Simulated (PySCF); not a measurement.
Gas-phase reaction: SnH2 + H2 + C4H8 (isobutene) → Sn(CH3)4

Energies from PySCF (xtb for GFN2), thermal terms from the rigid-rotor harmonic-oscillator model, ideal gas at 1 bar. † marks an energy on the PBE0/def2-TZVP geometry and frequencies; other levels use their own. All species are closed-shell singlets. Sn: scalar-relativistic def2 core potential, no spin-orbit coupling. SnH2: computed as isolated molecules; such fragments, hydroxides, amides, oligomers or adducts are transient or little studied in the gas. The harmonic model lacks anharmonicity and excited electronic states, which grow with temperature; levels with a mode under 35 cm⁻¹ are left out. Internal rotation in C4H8 (isobutene), Sn(CH3)4 is treated as a harmonic vibration of one conformer, which makes the entropy rough.

ΔH° and ΔS° at 298 K: GFN2-xTB 71 kJ, -235 J/K; PBE/def2-SVP -200 kJ, -235 J/K; PBE/def2-TZVP† -219 kJ, -239 J/K.

With the heat capacities included, give log10 K (1 bar) at 600, 1000, 1200, 1600, 2000 K from GFN2-xTB, PBE/def2-SVP, PBE/def2-TZVP†.


| T (K) | GFN2-xTB | PBE/def2-SVP | PBE/def2-TZVP† |
|---|---|---|---|
| 600 | -18.4 | 5.3 | 6.7 |
| 1000 | -15.8 | -1.5 | -0.7 |
| 1200 | -15.1 | -3.1 | -2.5 |
| 1600 | -14.1 | -5.1 | -4.7 |
| 2000 | -13.5 | -6.2 | -6.0 |
